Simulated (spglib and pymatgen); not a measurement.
Space group Cm (No. 8); a = 6.925 Å, b = 4.009 Å, c = 6.512 Å, α = γ = 90.00°, β = 90.98°

```json
[
 {"atom": "Bi", "site": "2a", "symmetry": "m", "x": "0.2018", "y": "0.5000", "z": "0.2920"},
 {"atom": "Pb", "site": "2a", "symmetry": "m", "x": "0.3781", "y": "0.0000", "z": "0.7450"},
 {"atom": "O", "site": "2a", "symmetry": "m", "x": "0.3706", "y": "0.0000", "z": "0.3815"},
 {"atom": "O", "site": "2a", "symmetry": "m", "x": "0.2079", "y": "0.5000", "z": "0.6324"},
 {"atom": "F", "site": "2a", "symmetry": "m", "x": "0.0333", "y": "0.0000", "z": "0.0985"}
]
```

**Question.** Generate every atomic position in the conventional cell.

**Answer.** 10 atoms, in fractional coordinates:

```tsv
atom	x	y	z
Bi	0.2018	0.5000	0.2920
Bi	0.7018	0.0000	0.2920
Pb	0.3781	0.0000	0.7450
Pb	0.8781	0.5000	0.7450
O	0.3706	0.0000	0.3815
O	0.8706	0.5000	0.3815
O	0.2079	0.5000	0.6324
O	0.7079	0.0000	0.6324
F	0.0333	0.0000	0.0985
F	0.5333	0.5000	0.0985
```

Structure: Materials Project mp-1227424, relaxed with DFT. Worked out with spglib and pymatgen to 0.01 Å.
